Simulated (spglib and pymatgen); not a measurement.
Space group Pnma (No. 62); a = 7.646 Å, b = 15.427 Å, c = 7.724 Å, α = β = γ = 90.00°

```tsv
atom	site	symmetry	x	y	z
La	8d	1	0.1606	0.6220	0.3354
La	8d	1	0.4961	0.0905	0.3180
La	4c	.m.	0.1856	0.2500	0.4756
Rh	8d	1	0.1875	0.0412	0.5292
Rh	4c	.m.	0.0302	0.2500	0.8897
Rh	4c	.m.	0.3011	0.2500	0.1387
```

Task: List the strongest reflections for neutron radiation (λ = 1.5401 Å).

Result: Simulated powder pattern, neutron, λ = 1.5401 Å (kinematic, ideal powder, no thermal factors, coherent scattering alone; the 30 strongest lines at most, above 1 %, up to 2θ = 90°):

```tsv
2θ (°)	I/Imax (%)	hkl
31.20	95	(132)
31.34	100	(231)
32.78	46	(042)
32.93	20	(202)
33.36	35	(151)
33.45	21	(212)
34.85	36	(060)
34.87	28	(142)
34.99	26	(241)
37.10	74	(301)
37.27	52	(113)
37.41	21	(250)
48.95	15	(114)
50.32	13	(303)
51.58	17	(163)
51.82	24	(361)
51.91	13	(134)
52.36	26	(431)
56.03	45	(343)
65.03	14	(0 10 2)
65.32	21	(174)+(093)
66.60	26	(193)
67.99	13	(354)
68.37	30	(532)
69.36	17	(414)
70.47	13	(392)
74.35	20	(600)
81.94	16	(3 10 3)
83.65	16	(642)
85.22	13	(1 12 3)
```

The structure is the DFT-relaxed one (GGA, GGA+U or r2SCAN) of Materials Project entry mp-1197877. (spglib and pymatgen; tolerance 0.01 Å.)
